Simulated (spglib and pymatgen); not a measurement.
**Tb₆OsI₁₀ structure problem**

Space group P-1 (No. 2); a = 7.737 Å, b = 9.674 Å, c = 9.707 Å, α = 107.35°, β = 96.92°, γ = 105.03°

```csv
atom,site,symmetry,x,y,z
Tb,2i,1,0.3568,0.1283,0.1704
Tb,2i,1,0.9690,0.2816,0.0828
Tb,2i,1,0.1137,0.0409,0.7619
Os,1a,-1,0.0000,0.0000,0.0000
I,2i,1,0.3542,0.4552,0.2737
I,2i,1,0.7896,0.2622,0.3517
I,2i,1,0.4541,0.8138,0.0922
I,2i,1,0.2620,0.0886,0.4616
I,2i,1,0.0869,0.3700,0.8175
```

**Question.** List the spots of the zero-order Laue zone for the beam along [110].

**Answer.** one of each Friedel pair, out to 0.46 1/Å (kinematic intensities, thin crystal, no double diffraction; above 0.5 % of the strongest):

```csv
hkl,g (1/Å),d (Å),I (%)
001,0.111,9.049,18
1 -1 0,0.148,6.737,2.7
1 -1 -1,0.191,5.241,0.5
002,0.221,4.525,5.4
1 -1 2,0.258,3.876,2.2
1 -1 -2,0.274,3.647,2.8
2 -2 0,0.297,3.368,2.9
2 -2 1,0.310,3.227,1.0
2 -2 -1,0.324,3.091,6.8
003,0.332,3.016,3.6
2 -2 2,0.358,2.791,4.1
1 -1 -3,0.372,2.688,2.1
3 -3 0,0.445,2.246,0.5
3 -3 1,0.452,2.214,92
1 -1 4,0.457,2.189,100
2 -2 -3,0.459,2.177,93
```

Coordinates from mp-1205323 of the Materials Project (computed, not measured). Worked out with spglib and pymatgen to 0.01 Å.
